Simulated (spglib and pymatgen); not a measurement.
**AlH6IO4 in C2/c**

```cif
data_H24Al4I4O16
_chemical_formula_sum 'Al4 H24 I4 O16'
_space_group_name_H-M_alt 'C2/c'
_space_group_IT_number 15
_space_group_name_Hall '-C 2yc'
_cell_length_a 9.61453
_cell_length_b 14.05479
_cell_length_c 5.27005
_cell_angle_alpha 90.000
_cell_angle_beta 123.241
_cell_angle_gamma 90.000
loop_
_space_group_symop_operation_xyz
  'x, y, z'
  '-x, -y, -z'
  '-x, y, -z+1/2'
  'x, -y, z+1/2'
  'x+1/2, y+1/2, z'
  '-x+1/2, -y+1/2, -z'
  '-x+1/2, y+1/2, -z+1/2'
  'x+1/2, -y+1/2, z+1/2'
loop_
_atom_site_label
_atom_site_type_symbol
_atom_site_symmetry_multiplicity
_atom_site_Wyckoff_symbol
_atom_site_fract_x
_atom_site_fract_y
_atom_site_fract_z
_atom_site_occupancy
Al1 Al 4 e 0.00000 0.04689 0.75000 1
H1 H 8 f 0.22585 0.07148 0.31810 1
H2 H 8 f 0.25685 0.36106 0.22162 1
H3 H 8 f 0.09390 0.21150 0.64850 1
I1 I 4 e 0.00000 0.34190 0.25000 1
O1 O 8 f 0.12603 0.03592 0.17126 1
O2 O 8 f 0.35715 0.34543 0.22079 1
```

Do the factor-group analysis of the Γ-point phonons.

Point group 2/m, 24 atoms in the primitive cell, 72 modes. Γ = 17Ag + 19Bg + 17Au + 19Bu. Acoustic: Au + 2Bu. IR active: 16Au + 17Bu. Raman active: 17Ag + 19Bg. Silent: none. (Labels as in phonopy's character tables, standard setting.)

Coordinates from mp-1191939 of the Materials Project (computed, not measured). Worked out with spglib and pymatgen to 0.01 Å.
